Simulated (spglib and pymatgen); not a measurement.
Space group Pm-3m (No. 221); a = b = c = 3.846 Å, α = β = γ = 90.00°

```tsv
atom	site	symmetry	x	y	z
Pr	1a	m-3m	0.0000	0.0000	0.0000
Cu	1b	m-3m	0.5000	0.5000	0.5000
O	3c	4/mm.m	0.0000	0.5000	0.5000
```

The cell is strained by +3 % along [001]; perpendicular directions and fractional coordinates are kept.

What space group results, and how do the sites split?

Tetragonal, point group 4/mmm (order 16, from 48), Pearson symbol tP5. Sites in one of the equivalent settings:

Space group P4/mmm (No. 123); a = b = 3.8465 Å, c = 3.9619 Å, α = β = γ = 90.00°

```
atom  site  symmetry       x       y       z
----  ----  --------  ------  ------  ------
Pr      1a     4/mmm  0.0000  0.0000  0.0000
Cu      1d     4/mmm  0.5000  0.5000  0.5000
O       1c     4/mmm  0.5000  0.5000  0.0000
O       2e      mmm.  0.0000  0.5000  0.5000
```

The structure is the DFT-relaxed one (GGA, GGA+U or r2SCAN) of Materials Project entry mp-1186515. (spglib and pymatgen; tolerance 0.01 Å.)
